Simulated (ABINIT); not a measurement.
Planning a run of ABINIT 10.8.3 on AlAs (F-43m). The input:

```
acell 3*1.0 Angstrom
rprim 
  0.000000000000 2.830400000000 2.830400000000
  2.830400000000 0.000000000000 2.830400000000
  2.830400000000 2.830400000000 -0.000000000000
ntypat 2
znucl 13 33
natom 2
typat 1 2
xred 
  0.000000000000 0.000000000000 0.000000000000
  0.250000000000 0.250000000000 0.250000000000
pp_dirpath "pseudos"
pseudos "Al.upf, As.upf"
ecut 44
ngkpt 4 4 4
nshiftk 1
shiftk 0 0 0
kptopt 1
chksymbreak 0
istwfk *1
occopt 1
irdwfk 1
optdriver 4
nband 86
gwcalctyp 28
ecutsigx 44
symsigma 0
nkptgw 8
kptgw 
  0.0000000000 0.0000000000 0.0000000000
  0.2500000000 0.0000000000 0.0000000000
  0.5000000000 0.0000000000 0.0000000000
  0.2500000000 0.2500000000 0.0000000000
  0.5000000000 0.2500000000 0.0000000000
  -0.2500000000 0.2500000000 0.0000000000
  0.5000000000 0.5000000000 0.0000000000
  -0.2500000000 0.5000000000 0.2500000000
bdgw 
  11 20
  11 20
  11 20
  11 20
  11 20
  11 20
  11 20
  11 20
ecuteps 5
irdscr 1
ppmodel 1
irdqps 1
rhoqpmix 0.3
indata_prefix "in"
outdata_prefix "out"
tmpdata_prefix "tmp"
```

```sh
OMP_NUM_THREADS=1 mpirun -n 4 abinit run.abi > log
```

Question: How long will it take on 4 MPI ranks of Arm Neoverse V2, shared host, and how much memory?

It took 82 s; on shared hardware allow 41 s to 2.7 min. Peak host memory was 1.2 GiB.

[Paths, hosts, dates, memory and timing lines, banners, echoed tables and standing remarks are left out of the program output.]

[Logs are printed without paths, hosts, clocks, repeated set-up lines and the standing remarks that a program may print on its own settings, such as how far it seeks lower states.]

[Runs of the session that timed out or met a known fault of the program may be left out.]

[Hosts, paths, dates, database ids (printed as entryN), source tags and the programs' standing remarks are cut or masked in the printed files.]

[G0W0 gaps are taken among the corrected bands and points alone; a level outside them can change the order at an edge.]

[Where the unnamed code stands beside ABINIT at settings called matched, ABINIT's density can come from a denser mesh and the files from another edition; pairs whose starting gaps differed by over 0.03 eV were left out, so agreement reads better than it is.]
